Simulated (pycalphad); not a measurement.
# Phase fractions of Al-0.8692Cu-2.059Li (wt.%)

Source of the numbers: pycalphad with the COST 507 light-alloy database (1999); pressure 1 atm. These are 1990s assessments: newer ones move some temperatures and phases. Amounts are mole fractions of atoms. Kinetics are ignored, which matters at the lower temperatures.

```
T (°C)  liquid    fcc  ALCULI_T2   ALLI
------  ------  -----  ---------  -----
667      1.000      -          -      -
627      0.051  0.949          -      -
487          -  1.000          -      -
447          -  0.985      0.015      -
407          -  0.975      0.025      -
367          -  0.966      0.029  0.005
327          -  0.936      0.031  0.033
287          -  0.911      0.031  0.058
247          -  0.890      0.032  0.079
207          -  0.873      0.032  0.096
167          -  0.859      0.032  0.110
127          -  0.848      0.032  0.120
```

Database names, with the compositions (at.%) that they take in these runs: ALCULI_T2: Al 57 Li 32 Cu 11; ALLI: Al 53 Li 47.
